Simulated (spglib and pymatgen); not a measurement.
Simulated powder pattern, Cu Kα, λ = 1.54184 Å (kinematic, ideal powder, no thermal factors, no anomalous dispersion; the 14 strongest lines at most, above 1 %, up to 2θ = 90°):

```csv
2θ (°),I/Imax (%)
26.66,12
28.68,19
36.25,100
39.56,64
41.25,66
47.08,11
48.34,15
49.38,21
57.37,7.7
63.13,22
66.24,31
76.15,20
83.77,8.7
85.81,6.8
```

Problem. Which structure gives this pattern?
A) ZrCuSi2, P4/nmm, origin choice 1 (No. 129), a = b = 3.7019 Å, c = 9.1447 Å, α = β = γ = 90.00°
B) ZrBeSi, P6₃/mmc (No. 194), a = b = 3.7307 Å, c = 7.2394 Å, α = β = 90.00°, γ = 120.00°
C) ZrSiRu, P-62m (No. 189), a = b = 6.6868 Å, c = 3.6911 Å, α = β = 90.00°, γ = 120.00°
D) ZrPRu, P-62m (No. 189), a = b = 6.4544 Å, c = 3.8011 Å, α = β = 90.00°, γ = 120.00°

Solution. C, ZrSiRu, P-62m (No. 189), a = b = 6.6868 Å, c = 3.6911 Å, α = β = 90.00°, γ = 120.00°

Other candidates: ZrCuSi2, DFT-relaxed, Materials Project mp-19953; ZrBeSi, DFT-relaxed, Materials Project mp-10200; ZrPRu, DFT-relaxed, Materials Project mp-1178620.

The structure is the DFT-relaxed one (GGA, GGA+U or r2SCAN) of Materials Project entry mp-7544. By spglib and pymatgen, symprec 0.01 Å.
